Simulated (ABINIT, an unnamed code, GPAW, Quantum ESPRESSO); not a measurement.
**Code comparison for Ti₂H (P1, 6 atoms in the cell)**

Self-consistent single point.

```
Ti2H
1.0
    4.22920     0.00000     0.00000
    0.00000     4.22920     0.00000
    0.00000     0.00000     4.22920
Ti H
4 2
Direct
  0.25500   0.74848   0.25423
  0.74771   0.75199   0.74684
  0.74368   0.25479   0.25198
  0.24889   0.25135   0.74758
  0.00196   0.00233   0.99603
  0.50277   0.49106   0.50333
```

Shared settings, as the unnamed code writes them: kpoints.mp_grid.grid = 3 3 3; scf.occupations.method = fermi_dirac; scf.occupations.width = 0.1 eV. Potentials and cutoffs stand in the table.

```tsv
code	model	pressure (GPa)	largest force (eV/Å)	cutoff
Quantum ESPRESSO	PBEsol, PseudoDojo standard norm-conserving (PBESOL) pseudopotentials	-3.36	0.692	85 Ry
unnamed code	PBEsol, PAW files made with PBE	-3.50	0.690	420 eV
GPAW	PBEsol, GPAW PAW datasets PBEsol (made by gpaw-setup)	-3.20	0.700	800 eV
ABINIT	PBEsol, norm-conserving pseudopotentials (PseudoDojo nc-sr-04 PBEsol standard)	-3.36	0.692	84 Ry
```

Size of the force on each atom (eV/Å): Sizes of forces hide their directions.

| code | Ti1 | Ti2 | Ti3 | Ti4 | H5 | H6 |
|---|---|---|---|---|---|---|
| Quantum ESPRESSO | 0.414 | 0.259 | 0.692 | 0.263 | 0.235 | 0.333 |
| unnamed code | 0.412 | 0.258 | 0.690 | 0.263 | 0.235 | 0.333 |
| GPAW | 0.418 | 0.262 | 0.700 | 0.266 | 0.238 | 0.335 |
| ABINIT | 0.414 | 0.259 | 0.692 | 0.263 | 0.235 | 0.333 |

On the unnamed code's run: spin polarisation is off.

The spread over the programs that give each value: pressure within 0.30 GPa; largest force within 0.010 eV/Å.

The unnamed code's pressure is given at a fixed set of plane waves, as the other plane-wave codes print theirs; with its correction for the finite basis it is -3.43 GPa.

On the base mesh (5 5 5) the same programs gave: the unnamed code pressure -3.50 GPa; Quantum ESPRESSO pressure -3.36 GPa; ABINIT pressure -3.36 GPa; GPAW pressure -3.19 GPa.

The starting cell comes from a database of computed structures (which also holds hypothetical and non-ambient phases and stackings), without a prior relaxation at this level. Its atoms were displaced at random from the sites of space group no. 224.

Left out of this page: CP2K (on another mesh); FLEUR (not drawn, or without a comparable value).

Keys are those of the unnamed code.
